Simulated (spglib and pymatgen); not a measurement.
## CsGeCl$_{3}$: a form to analyse

Space group R3m, hexagonal axes (No. 160); a = 7.6936 Å, b = 7.6936 Å, c = 9.5349 Å, α = 90.00°, β = 90.00°, γ = 120.00°

```
atom  site  symmetry       x       y       z
----  ----  --------  ------  ------  ------
Cs      3a        3m  0.0000  0.0000  0.9984
Ge      3a        3m  0.0000  0.0000  0.5155
Cl      9b        .m  0.1827  0.3654  0.3140
```

Q: Which lines does a powder of this crystal give with neutron radiation (λ = 1.5401 Å)?

A: Simulated powder pattern, neutron, λ = 1.5401 Å (kinematic, ideal powder, no thermal factors, coherent scattering alone; the 30 strongest lines at most, above 1 %, up to 2θ = 90°):

```csv
2θ (°),I/Imax (%),hkl
16.21,41,(1 0 -1 1)
22.91,9.8,(0 1 -1 2)
28.04,21,(0003)
28.35,50,(0 2 -2 1)
32.76,100,(2 0 -2 2)
36.63,11,(1 1 -2 3)
36.87,17,(2 1 -3 1)
46.81,48,(0 2 -2 4)
47.20,48,(2 2 -4 0)
50.05,16,(3 0 -3 3)+(0 3 -3 3)
52.82,14,(2 1 -3 4)
55.46,20,(2 0 -2 5)
55.80,28,(2 2 -4 3)
55.98,11,(4 0 -4 1)
57.97,10,(0006)
58.64,31,(0 4 -4 2)
60.86,8.7,(1 2 -3 5)
61.35,16,(3 2 -5 1)
63.88,14,(2 3 -5 2)
68.66,22,(4 0 -4 4)
71.24,12,(1 4 -5 3)+(4 1 -5 3)
75.29,16,(0 2 -2 7)
75.73,10,(0 4 -4 5)
76.18,11,(2 4 -6 1)
77.89,34,(2 2 -4 6)
78.47,35,(4 2 -6 2)
82.91,9.5,(0 5 -5 4)
86.66,14,(2 0 -2 8)
87.52,28,(2 4 -6 4)
87.81,14,(6 0 -6 0)
```

The structure is the DFT-relaxed one (GGA, GGA+U or r2SCAN) of Materials Project entry mp-22988. Analysis: spglib and pymatgen, 0.01 Å.
